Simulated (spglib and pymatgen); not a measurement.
Total pair distribution g(r) of the ideal crystal, all pairs weighted alike, broadened by a Gaussian of σ = 0.08 Å:

```
r (Å)  g(r)
-----  ----
2.6    0.00
2.7    0.14
2.8    1.23
2.9    3.90
3.0    5.95
3.1    3.30
3.2    0.51
3.3    0.02
3.4    0.04
3.5    0.52
3.6    1.98
3.7    2.22
3.8    0.67
3.9    0.28
4.0    1.51
4.1    2.05
4.2    0.58
4.3    0.03
4.4    0.00
4.5    0.00
4.6    0.10
4.7    0.46
4.8    0.44
4.9    0.41
5.0    1.89
5.1    2.59
5.2    0.90
5.3    0.59
5.4    1.43
5.5    1.99
5.6    1.53
5.7    1.42
5.8    1.03
5.9    0.23
6.0    0.01
```

Problem. Pick the candidate that matches the pair distribution.
A) WSe2, P-3m1 (No. 164), a = b = 3.3178 Å, c = 24.0685 Å, α = β = 90.00°, γ = 120.00°
B) TbNd3, P6₃/mmc (No. 194), a = b = 7.4551 Å, c = 5.8364 Å, α = β = 90.00°, γ = 120.00°
C) TbSe2, P4/nmm, origin choice 1 (No. 129), a = b = 4.0726 Å, c = 8.3227 Å, α = β = γ = 90.00°
D) La3Tb, I4/mmm (No. 139), a = b = 5.2482 Å, c = 10.4652 Å, α = β = γ = 90.00°

Solution. C, TbSe2, P4/nmm, origin choice 1 (No. 129), a = b = 4.0726 Å, c = 8.3227 Å, α = β = γ = 90.00°

Other candidates: TbNd3, DFT-relaxed, Materials Project mp-1187358; WSe2, DFT-relaxed, Materials Project mp-1023933; La3Tb, DFT-relaxed, Materials Project mp-1185152.

Structure: Materials Project mp-1025077, relaxed with DFT. Worked out with spglib and pymatgen to 0.01 Å.
